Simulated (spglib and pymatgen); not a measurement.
```
Tm3Ga9Pt2
1.0
   -2.10801     4.94553     6.11318
    2.10801    -4.94553     6.11318
    2.10801     4.94553    -6.11318
Tm Ga Pt
3 9 2
Direct
  0.00000   0.00000   0.00000
  0.30921   0.30921   0.00000
  0.69079   0.69079   0.00000
  0.50000   0.00000   0.50000
  0.97171   0.34287   0.62884
  0.02829   0.65713   0.37116
  0.71403   0.34287   0.37116
  0.28597   0.65713   0.62884
  0.85373   0.13698   0.71675
  0.14627   0.86302   0.28325
  0.42023   0.13698   0.28325
  0.57977   0.86302   0.71675
  0.30273   0.50000   0.80273
  0.69727   0.50000   0.19727
```

Q: Give the reciprocal lattice vectors (with 2π) and the volume of the Brillouin zone.

A: rows in 1/Å:
```
0.0000  0.6352  0.5139
1.4903  0.0000  0.5139
1.4903  0.6352  0.0000
```

Zone volume 0.9730 Å⁻³.

Q: How many irreducible k-points remain of a Γ-centred 12×12×12 mesh, with time reversal?

A: 280 of 1728.

Q: Give a standard band path and its points in this reciprocal basis.

A: One answer among several that fit: the path of Hinuma et al. (seekpath, lattice type oI1): Γ–X, X–F_2, Σ_0–Γ, Γ–Y_0, U_0–X, Γ–R, R–W, W–S, S–Γ, Γ–T, T–W.

```json
[
 {"point": "Γ", "k1": "0.0000", "k2": "0.0000", "k3": "0.0000"},
 {"point": "X", "k1": "0.5000", "k2": "0.5000", "k3": "-0.5000"},
 {"point": "F_2", "k1": "0.2797", "k2": "0.7203", "k3": "-0.2797"},
 {"point": "Σ_0", "k1": "-0.2797", "k2": "0.2797", "k3": "0.2797"},
 {"point": "Y_0", "k1": "0.4136", "k2": "-0.4136", "k3": "0.4136"},
 {"point": "U_0", "k1": "0.5864", "k2": "0.4136", "k3": "-0.4136"},
 {"point": "R", "k1": "0.0000", "k2": "0.5000", "k3": "0.0000"},
 {"point": "W", "k1": "0.2500", "k2": "0.2500", "k3": "0.2500"},
 {"point": "S", "k1": "0.5000", "k2": "0.0000", "k3": "0.0000"},
 {"point": "T", "k1": "0.0000", "k2": "0.0000", "k3": "0.5000"}
]
```

The structure is the DFT-relaxed one (GGA, GGA+U or r2SCAN) of Materials Project entry mp-1103880. Analysis: spglib and pymatgen, 0.01 Å.
